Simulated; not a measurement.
# SiPb (model cell, started as CsCl type): following an unstable mode

Aim: this structure of SiPb (model cell, started as CsCl type) is to be tested for unstable modes, and one is followed downhill.

Calculated with an electronic-structure code; DFT LDA, scalar-relativistic, plane waves, PAW.

Report form: the programs' logs are mostly left out.

The structure was built from a prototype and need not be the compound's stable phase.

### 1. The structure

It takes space group Pm-3m (No. 221, cubic). The conventional cell has a = 3.546 Å, b = 3.546 Å, c = 3.546 Å, α = 90.00°, β = 90.00°, γ = 90.00°. Nearest to Pb lie 8 Si at 3.07 Å. Nearest to Si lie 8 Pb at 3.07 Å. Farther neighbours are not listed.

Coordinates:

```cif
data_structure
_symmetry_space_group_name_H-M 'P 1'
_symmetry_Int_Tables_number 1
_cell_length_a 3.5461
_cell_length_b 3.5461
_cell_length_c 3.5461
_cell_angle_alpha 90.000
_cell_angle_beta 90.000
_cell_angle_gamma 90.000
_cell_volume 44.59
loop_
_atom_site_label
_atom_site_type_symbol
_atom_site_fract_x
_atom_site_fract_y
_atom_site_fract_z
_atom_site_occupancy
Pb1 Pb 0.00000 0.00000 0.00000 1
Si2 Si 0.50000 0.50000 0.50000 1
```

### 2. Response at finite wavevector

The cell comes from relaxations at this level that are not shown. Stability and thermal properties need the whole zone. Linear response on a 4×4×4 q mesh gives force constants as far as a supercell of that size would.

The input, input.yaml:

```yaml
crystal:
  lattice:
    - [3.5460626795, 0.0, 0.0]
    - [0.0, 3.5460626795, 0.0]
    - [0.0, 0.0, 3.5460626795]
  atoms:
    - { symbol: Pb, position: [0.0, 0.0, 0.0] }
    - { symbol: Si, position: [0.5, 0.5, 0.5] }
kpoints:
  mp_grid: { grid: [12, 12, 12] }
hamiltonian:
  xc: lda
scf:
  occupations: { method: methfessel_paxton, width: 0.15 }
output:
  eigenvalues: true
phonons:
  method: dfpt
  qmesh: [4, 4, 4]
  temperatures: { t_max: 1000, t_step: 50 }
  qpath:
    path:
      - [[0.0, 0.0, 0.0], [0.0, 0.5, 0.0], [0.5, 0.5, 0.0], [0.0, 0.0, 0.0], [0.5, 0.5, 0.5], [0.0, 0.5, 0.0]]
      - [[0.5, 0.5, 0.5], [0.5, 0.5, 0.0]]
    npoints: 10
```

On the command line:

```
dft run input.yaml --threads 4 --pin off --max-ram 7168MiB --backend cpu --events-out ev --progress --plain --runs-dir out
```

Wall time 3.4 min (4 threads of Arm Neoverse V1, shared host); peak memory 1.8 GiB.

Numbers from this step:

```
volume per atom                                         : 22.30 Å³
gap on the k-mesh                                       : 0 eV
sum-rule residual before enforcement                    : 5.49e-6 eV/Å²
lowest frequency on the path                            : -49.04 cm⁻¹
point group                                             : m-3m
highest frequency on the path or at a solved wavevector : 170.7 cm⁻¹
highest optical mode at the zone centre (no LO-TO term) : 127.0 cm⁻¹
lowest optical zone-centre mode                         : 127.0 cm⁻¹
lowest mode on the q mesh (acoustic modes at Γ apart)   : -49.04 cm⁻¹
```

Frequencies (cm⁻¹) solved at each irreducible wavevector; negative means imaginary. Frequencies by wavevector, by row:

```
q in reciprocal lattice units  star  mode 1  mode 2  mode 3  mode 4  mode 5  mode 6
                        0 0 0     1       0       0       0     127     127     127
                     0 0 0.25     6    28.1    28.1      61   113.6   113.6   128.1
                     0 0 -0.5     3    49.5    49.5    77.1    91.8   134.2   134.2
                  0 0.25 0.25    12   -16.5    33.7    50.5   109.7   113.3   126.3
                  0 0.25 -0.5    12   -26.4    37.3    45.3    99.1   109.9   124.8
                  0 -0.5 -0.5     3     -49     -49    -3.5    37.8   106.8   106.8
               0.25 0.25 0.25     8   -28.4    44.4    44.4   112.7   112.7   122.2
               0.25 0.25 -0.5    12   -29.7    12.2    65.4      98   112.9   114.8
               0.25 -0.5 -0.5     6      40      40    52.9    62.5   123.7   123.7
               -0.5 -0.5 -0.5     1    87.6    87.6    87.6   170.7   170.7   170.7
```

Interpolated from a 4×4×4 q mesh. Phonon branches along the path, in cm⁻¹:

```
    point  branch 1  branch 2  branch 3  branch 4  branch 5  branch 6
        Γ         0         0         0       127       127       127
  halfway        28        28        61       114       114       128
        X        50        50        77        92       134       134
  halfway       -26        37        45        99       110       125
        M       -49       -49        -4        38       107       107
  halfway       -16        34        50       110       113       126
        Γ         0         0         0       127       127       127
  halfway       -28        44        44       113       113       122
        R        88        88        88       171       171       171
  halfway       -30        12        65        98       113       115
        X        50        50        77        92       134       134
jump to R        88        88        88       171       171       171
  halfway        40        40        53        62       124       124
        M       -49       -49        -4        38       107       107
```

Symmetry leaves 10 wavevectors to solve. The lowest mode among them, the acoustic zeros apart, lies at q = (0, -0.5, -0.5) and is imaginary, 49.0i cm⁻¹, so the energy falls along it.

### 3. The mode frozen in, largest atomic shift 0 Å

The mode followed lies at q = (0, -0.5, -0.5) with frequency 49.0i cm⁻¹ and is 2-fold degenerate, the softest among the wavevectors solved. At small amplitude the distorted cell has space group no. 10 by a symmetry search on the positions. The undistorted cell that holds it gives the zero of energy on the same k mesh.

System of this step: SiPb (model cell, started as CsCl type). Symmetry: Pm-3m, No. 221, cubic system. Conventional cell: a = 3.546 Å, b = 3.546 Å, c = 3.546 Å, α = 90.00°, β = 90.00°, γ = 90.00°. Nearest to Pb lie 8 Si at 3.07 Å. Si has 8 Pb at 3.07 Å nearest. Farther neighbours are not listed.

The input, input.yaml:

```yaml
crystal:
  lattice:
    - [-3.5460626795, 0.0, 0.0]
    - [0.0, -3.5460626795, -3.5460626795]
    - [0.0, -3.5460626795, 3.5460626795]
  atoms:
    - { symbol: Pb, position: [1.0, 0.5, 0.5] }
    - { symbol: Pb, position: [1.0, 1.0, 1.0] }
    - { symbol: Si, position: [0.5, 0.0, 0.5] }
    - { symbol: Si, position: [0.5, 0.5, 0.0] }
kpoints:
  mp_grid: { grid: [10, 8, 8] }
hamiltonian:
  xc: lda
scf:
  occupations: { method: methfessel_paxton, width: 0.15 }
output:
  forces: true
  stress: true
  eigenvalues: true
```

Wall time 3.7 s (4 threads); peak memory 0.46 GiB.

Numbers from this step:

- pressure: 0.4644 GPa
- energy from the undistorted cell: 0 meV/atom

The run ends at a pressure of 0.46 GPa.

### 4. The mode frozen in, largest atomic shift 0.45 Å

The atoms are moved along the unstable eigenvector, the largest shift by 0.45 Å, with the cell fixed.

input.yaml, the sections that differ from step 3:

```yaml
crystal:
  lattice:
    - [-3.5460626795, 0.0, 0.0]
    - [0.0, -3.5460626795, -3.5460626795]
    - [0.0, -3.5460626795, 3.5460626795]
  atoms:
    - { symbol: Pb, position: [1.0, 0.4720402339, 0.4891639912] }
    - { symbol: Pb, position: [1.0, 1.0279597661, 1.0108360088] }
    - { symbol: Si, position: [0.5, -0.0836689494, 0.5324265042] }
    - { symbol: Si, position: [0.5, 0.5836689494, -0.0324265042] }
# kpoints, hamiltonian, scf, output: as in step 3
```

Run time: 5.9 s. Hardware: 4 threads; peak memory 0.57 GiB.

Numbers from this step:

- pressure: 2.070 GPa
- energy from the undistorted cell: -17.86 meV/atom

The energy, extrapolated to zero smearing, is -17.86 meV/atom against the undistorted cell.

The run ends at a pressure of 2.07 GPa, with forces up to 0.39 eV/Å.

### 5. Energy along the mode, all amplitudes (two of the runs are shown above)

An imaginary frequency means negative curvature, so the energy should fall and then rise again as anharmonic terms take over.

Numbers from this step:

- depth at the lowest point sampled: 17.86 meV/atom
- largest atomic shift at that point: 0.45 Å

Energy from the parent against largest atomic shift:

```
largest atomic shift (Å)  energy from the parent (meV/atom)
                   0.000                                  0
                   0.040                             -0.141
                   0.080                             -0.604
                   0.140                              -1.96
                   0.220                              -5.45
                   0.320                              -11.6
                   0.450                              -17.9
                   0.600                              -9.95
```

Displacement at unit largest shift by atom:

```
atom  x (Å)  y (Å)  z (Å)  size
 Pb1   0.00   0.31   0.14  0.33
 Pb2   0.00  -0.31  -0.14  0.33
 Si3   0.00   0.40   0.92  1.00
 Si4   0.00  -0.40  -0.92  1.00
```

The lowest of the steps tried is at 0.45 Å, 17.9 meV/atom below the parent; the bottom of the well need not coincide with a step.

### 6. Relaxation from the frozen mode

Starting from the lowest point found, all atoms and the cell are let go, so that strain and other modes of the same symmetry can join in.

input.yaml: that of step 4 with these lines changed.

```diff
@@ -20 +20,6 @@
   eigenvalues: true
+relax:
+  adjacent_minimum: "off"
+  f_tol: 0.002
+  max_steps: 120
+  cell: { stress_tol: 0.03 }
```

It took 2.9 min on 4 threads; peak memory 0.64 GiB.

The steps of the relaxation (22 of 25):

```
step  energy less that of the first step (eV)  largest force component (eV/Å)  pressure (GPa)  volume (Å³)
   1                                   0.0000                          0.3060            2.07        89.18
   2                                  -0.1114                          0.3477           -1.18        93.14
   3                                  -0.1465                          0.9186            0.73        93.16
   4                                  -0.2074                          0.2474           -0.64        92.69
   6                                  -0.2623                          0.0614            1.31        91.00
   7                                  -0.2720                          0.0217           -0.06        92.77
   8                                  -0.2749                          0.0514           -0.36        93.89
   9                                  -0.2758                          0.0406            0.19        93.66
  10                                  -0.2782                          0.0202            0.20        93.76
  11                                  -0.2776                          0.0729            0.04        94.60
  12                                  -0.2801                          0.0074           -0.02        94.27
  14                                  -0.2833                          0.0255            0.07        94.74
  15                                  -0.2874                          0.0430           -0.38        95.13
  16                                  -0.2872                          0.0924            0.51        94.04
  17                                  -0.2907                          0.0048           -0.01        94.52
  18                                  -0.2908                          0.0176           -0.03        94.53
  19                                  -0.2910                          0.0032           -0.02        94.51
  20                                  -0.2910                          0.0018            0.01        94.47
  22                                  -0.2985                          0.0069            0.00        94.72
  23                                  -0.2985                          0.0026            0.00        94.76
  24                                  -0.2985                          0.0013            0.00        94.75
 25*                                  -0.2985                          0.0013            0.00        94.75
```

Relaxation steps marked * repeat the geometry before them on a plane-wave basis chosen anew for their cell, so energy and pressure can jump there. Other such steps can lie between the rows shown. Relaxation steps 11, 14, 16 were tried and not accepted.

Forces are held to the 4 operations that the run works with; a distortion that breaks them can't arise in this run.

```
     cell as run  before  after   change
           a (Å)   3.546  3.892   +9.8 %
           b (Å)   5.015  4.320  -13.8 %
           c (Å)   5.015  5.683  +13.3 %
           α (°)   90.00  82.53   -8.3 %
volume (Å³/atom)   22.30  23.69   +6.2 %
```

The atoms that moved most (Å, as changes of fractional coordinates times the final cell):

```
atom     dx      dy      dz  length
 Si3  0.000  -0.234   0.130   0.268
 Si4  0.000   0.234  -0.130   0.268
 Pb1  0.000   0.103   0.018   0.104
 Pb2  0.000  -0.103  -0.018   0.104
```

Final coordinates:

```cif
data_structure
_symmetry_space_group_name_H-M 'P 1'
_symmetry_Int_Tables_number 1
_cell_length_a 3.8924
_cell_length_b 4.3205
_cell_length_c 5.6826
_cell_angle_alpha 82.526
_cell_angle_beta 90.000
_cell_angle_gamma 90.000
_cell_volume 94.75
loop_
_atom_site_label
_atom_site_type_symbol
_atom_site_fract_x
_atom_site_fract_y
_atom_site_fract_z
_atom_site_occupancy
Pb1 Pb 0.00000 0.45296 0.47963 1
Pb2 Pb 0.00000 0.04704 0.02037 1
Si3 Si 0.50000 0.93009 0.57699 1
Si4 Si 0.50000 0.56991 0.92301 1
```

Numbers from this step:

* pressure: 6.01e-4 GPa
* volume per atom: 23.69 Å³

The distorted start has space group P2/m; the relaxation ends in P2/m.

### 7. The new phase in its own primitive cell

The relaxed structure is symmetrised, reduced to its primitive cell and relaxed tightly, as its phonons need.

input.yaml, the sections that differ from step 6:

```yaml
crystal:
  lattice:
    - [4.3204687328, 0.0, 0.0]
    - [0.0, 3.892370181, 0.0]
    - [-0.7391703632, 0.0, 5.6343568507]
  atoms:
    - { symbol: Pb, position: [0.202960661, 0.0, 0.270366047] }
    - { symbol: Pb, position: [0.797039339, 0.0, 0.729633953] }
    - { symbol: Si, position: [0.6800896997, 0.5, 0.1730119028] }
    - { symbol: Si, position: [0.3199103003, 0.5, 0.8269880972] }
kpoints:
  mp_grid: { grid: [8, 10, 8] }
relax:
  adjacent_minimum: "off"
  f_tol: 0.001
  max_steps: 60
  cell: { stress_tol: 0.01 }
# hamiltonian, scf, output: as in step 6
```

Elapsed: 20 s, on 4 threads; peak memory 0.64 GiB.

Little changed from the start: no atom moved by 0.005 Å and no cell edge by 0.1 %.

This step gave:

| Item | Value |
| --- | --- |
| pressure | -0.001897 GPa |

The largest force component left is 0.47 meV/Å and the pressure is -0.002 GPa, within the tolerances set. The cell now holds 23.69 Å³/atom.

### 8. Modes of the new phase, k-mesh 8×10×8

A relaxed structure may still be a saddle point, so its zone-centre modes are computed. No field response is asked, since the mesh shows no gap.

input.yaml, the sections that differ from step 7:

```yaml
crystal:
  lattice:
    - [4.3203468254, 0.0, 5.9385e-06]
    - [0.0, 3.89251147, 0.0]
    - [-0.7391417621, 0.0, 5.6346193248]
  atoms:
    - { symbol: Pb, position: [0.2029782001, 0.0, 0.2703826426] }
    - { symbol: Pb, position: [0.7970217999, 0.0, 0.7296173574] }
    - { symbol: Si, position: [0.6800740157, 0.5, 0.1730028412] }
    - { symbol: Si, position: [0.3199259843, 0.5, 0.8269971588] }
output:
  eigenvalues: true
phonons:
  method: dfpt
# kpoints, hamiltonian, scf: as in step 7
# relax: removed
```

Wall time 76 s (4 threads); peak memory 1.7 GiB.

Numbers from this step:

```yaml
sum_rule_residual_before_enforcement: 9.01e-6 eV/Å²
point_group: 2/m
highest_optical_mode_at_the_zone_centre_no_lo_to_term: 347.2 cm⁻¹
lowest_optical_zone_centre_mode: 20.41 cm⁻¹
```

Patterns of degenerate modes are one choice out of their space. The modes at Γ (shares of kinetic energy by element, %):

```
mode  frequency (cm⁻¹)  symmetry  Pb %  Si %
   1               0.0  acoustic    88    12
   2               0.0  acoustic    88    12
   3               0.0  acoustic    88    12
   4              20.4        Bu    12    88
   5              22.2        Bg    93     7
   6              40.3        Ag    77    23
   7              79.7        Ag    99     1
   8             139.6        Ag    24    76
   9             155.8        Bu    12    88
  10             157.3        Bg     7    93
  11             162.1        Au    12    88
  12             347.2        Ag     0   100
```

Displacements in mode 4 (20.4 cm⁻¹), the largest set to 1:
```
Pb1 -0.01  0.00 -0.14
Pb2 -0.01  0.00 -0.14
Si3  0.05  0.00  1.00
Si4  0.05  0.00  1.00
```

Displacements in mode 12 (347.2 cm⁻¹), the largest set to 1:
```
Pb1  0.02  0.00 -0.01
Pb2 -0.02  0.00  0.01
Si3 -0.76  0.00 -1.00
Si4  0.76  0.00  1.00
```

Before it was imposed, the acoustic sum rule was missed by 9.0e-6 eV/Å². Small misses are needed for a sound result but don't prove that mesh and cutoff are converged. The lowest optical mode is real, 20.4 cm⁻¹.

### 9. What came out

```yaml
unstable_mode_of_the_parent: q = (0, -0.5, -0.5), 49i cm⁻¹
depth_at_the_lowest_point_sampled: 17.9 meV/atom
largest_atomic_shift_at_that_point: 0.45 Å
space_group_reached_within_0p01_a: P2/m
energy_gained_over_the_parent_first_relaxation_on_the_mesh_of_the_frozen_mode: 92.5 meV/atom
volume_per_atom_phase_reached: 23.7 Å³
lowest_optical_zone_centre_mode_phase_reached: 20.4 cm⁻¹
highest_optical_mode_at_the_zone_centre_no_lo_to_term_phase_reached: 347 cm⁻¹
```

In words: Along this mode the structure falls into P2/m, 92.5 meV/atom below the parent. At the parent's cell the well is 17.86 meV/atom deep on the steps tried, with its lowest point at a shift of 0.45 Å. Relaxing atoms and cell changes the gain by +74.62 meV/atom against the lowest step (energies at zero smearing). Most of the total comes from this relaxation. The new phase has no imaginary mode at the zone centre of its cell; other wavevectors were not checked. Of the 3 patterns followed to their end from this parent, this one ends 96.8 meV/atom above the lowest, Pmma. Each path keeps the symmetry of its pattern, so a lower phase may lie along a pattern not tried. With no gap, or one that is small against the smearing, the frequencies hang on the k mesh and the smearing, most of all near Kohn anomalies. Spin-orbit coupling is left out, which can matter for the heavy elements here. The starting cell was built on a prototype and not taken from a measurement, so the phase need not exist.

[Logs are printed without paths, hosts, clocks, repeated set-up lines and the standing remarks that a program may print on its own settings, such as how far it seeks lower states.]

[Hosts, paths, dates, database ids (printed as entryN), source tags and the programs' standing remarks are cut or masked in the printed files.]
